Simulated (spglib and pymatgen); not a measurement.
**ErAlB4: a form to analyse**

An unreduced description of a crystal follows.

```
ErAlB4
1.0
   -3.99628     9.82393    -7.36506
    0.77581    10.73392    -3.98419
    2.07162    -1.12291    -2.62186
Al B Er
4 16 4
Cartesian
  0.63695   7.37960  -4.94968
 -2.67190  12.04163  -9.56080
 -0.81353   5.19584  -5.16048
 -1.50096  10.35774  -7.91442
  1.71053   2.56322  -4.40844
  0.92674   3.68323  -5.50743
 -0.05036  15.79633 -11.46735
  1.45547   5.32516  -5.79287
  0.96830   7.76930  -7.22460
 -0.77253  12.73033 -10.72483
  1.99550  11.54472  -8.02992
 -1.63156  10.02948 -10.24685
  2.47352   8.00170  -6.13480
 -1.32871   8.54613  -9.37226
  0.43957   6.12737  -6.93915
  0.67534  10.64173  -8.68629
 -1.27507  16.21404 -12.61393
  0.19733  14.18474 -10.58141
  0.18451   8.88931  -8.32358
 -0.46968  11.24697  -9.85024
 -2.42788  14.83892 -10.56604
 -1.74498   7.56044  -6.90919
 -0.19689  13.14864  -8.07932
  0.79612  10.16072  -6.01503
```

### Question
Find the space group, the conventional cell and the occupied Wyckoff positions.

### Answer
Orthorhombic, point group mmm, Pearson symbol oP24; the primitive cell holds 24 atoms. Sites, in one of the equivalent choices of origin:

Space group Pbam (No. 55); a = 5.9187 Å, b = 11.4757 Å, c = 3.5251 Å, α = 90.00°, β = 90.00°, γ = 90.00°

| atom | site | symmetry | x | y | z |
|---|---|---|---|---|---|
| Er | 4h | ..m | 0.3716 | 0.1501 | 0.5000 |
| Al | 4h | ..m | 0.3627 | 0.4099 | 0.5000 |
| B | 4g | ..m | 0.1141 | 0.0470 | 0.0000 |
| B | 4g | ..m | 0.1333 | 0.4692 | 0.0000 |
| B | 4g | ..m | 0.0270 | 0.1926 | 0.0000 |
| B | 4g | ..m | 0.2107 | 0.3125 | 0.0000 |

The structure is the DFT-relaxed one (GGA, GGA+U or r2SCAN) of Materials Project entry mp-1213107. Worked out with spglib and pymatgen to 0.01 Å.
